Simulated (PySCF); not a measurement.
Gas-phase reaction: SiCl₃NH₂ + 5 HCl → NH₃ + 4 Cl₂ + SiH₄

Energies from PySCF, thermal terms from the rigid-rotor harmonic-oscillator model, ideal gas at 1 bar. † marks an energy on the PBE0/def2-TZVP geometry and frequencies; other levels use their own. CCSD(T) freezes the core. 6-31G* has spherical d functions here. All species are closed-shell singlets. B3LYP is the form with VWN-RPA correlation. SiCl₃NH₂: computed as isolated molecules; such fragments, hydroxides, amides, oligomers or adducts are transient or little studied in the gas. CCSD(T) isn't extrapolated to the basis-set limit; its ΔH°(298 K) is 1087.9 kJ in def2-SVP and 1064.3 kJ in def2-TZVPP. The harmonic model lacks anharmonicity and excited electronic states, which grow with temperature; levels with a mode under 35 cm⁻¹ are left out. Internal rotation in SiCl₃NH₂ is treated as a harmonic vibration of one conformer, which makes the entropy rough.

ΔH° and ΔS° at 298 K: B3LYP/6-31G* 969 kJ, -1 J/K; CCSD(T)/def2-SVP† 1088 kJ, -5 J/K; CCSD(T)/def2-TZVPP† 1064 kJ, -5 J/K; HF/6-31G* 1076 kJ, -2 J/K; HF/def2-TZVP† 1075 kJ, -5 J/K.

### Question
With the heat capacities included, give log10 K (1 bar) at 500, 800, 1000, 1200, 1400 K from B3LYP/6-31G*, CCSD(T)/def2-SVP†, CCSD(T)/def2-TZVPP†, HF/6-31G*, HF/def2-TZVP†.

### Answer
| T (K) | B3LYP/6-31G* | CCSD(T)/def2-SVP† | CCSD(T)/def2-TZVPP† | HF/6-31G* | HF/def2-TZVP† |
|---|---|---|---|---|---|
| 500 | -101.5 | -114.1 | -111.7 | -112.7 | -112.8 |
| 800 | -63.9 | -71.9 | -70.3 | -70.9 | -71.0 |
| 1000 | -51.4 | -57.8 | -56.6 | -57.0 | -57.1 |
| 1200 | -43.1 | -48.5 | -47.4 | -47.8 | -47.9 |
| 1400 | -37.1 | -41.8 | -40.9 | -41.2 | -41.3 |
